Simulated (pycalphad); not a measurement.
All values are pycalphad results on the COST 507 light-alloy database (1999) (1 atm), not direct measurements. These are 1990s assessments: newer ones move some temperatures and phases. Amounts are mole fractions of atoms. Kinetics are ignored, which matters at the lower temperatures.

Question: Give the equilibrium state of Zr-48.9Al (at.%) at 830 K.

Answer: ALZR, fraction 0.802, with 50.0 Al at.%; AL4ZR5, fraction 0.198, with 44.4 Al at.%.

Question: Give the equilibrium state of Zr-48.9Al (at.%) at 1550 K.

Answer: AL4ZR5, fraction 0.714, with 44.4 Al at.%; AL3ZR2, fraction 0.286, with 60.0 Al at.%.

Database names, with the compositions (at.%) that they take in these runs: AL4ZR5: Zr 56 Al 44; AL3ZR2: Al 60 Zr 40; ALZR: Zr 50 Al 50.
